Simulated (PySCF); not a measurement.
Gas-phase reaction: 3 (CH3)2Si ⇌ 2 CH3SiH + C3H5 (allyl) + CH3SiH2

Energies from PySCF (xtb for GFN2), thermal terms from the rigid-rotor harmonic-oscillator model, ideal gas at 1 bar. † marks an energy on the PBE0/def2-TZVP geometry and frequencies; other levels use their own. Open shells (unrestricted): C3H5 (allyl) (multiplicity 2), CH3SiH2 (multiplicity 2); the rest are closed-shell singlets. GFN2 has no spin-polarisation term. (CH3)2Si, CH3SiH, CH3SiH2: computed as isolated molecules; such fragments, hydroxides, amides, oligomers or adducts are transient or little studied in the gas.

| level | ΔH°(298 K), kJ |
|---|---|
| BLYP/def2-TZVP† | 238 |
| GFN2-xTB | ? |
| PBE/def2-SVP | ? |
| LDA/def2-TZVP† | 336 |
| ωB97M-V/def2-TZVP† | 304 |

Question: Some entries are withheld; supply them.

Answer: 
- GFN2-xTB, ΔH°(298 K), kJ: 240
- PBE/def2-SVP, ΔH°(298 K), kJ: 265
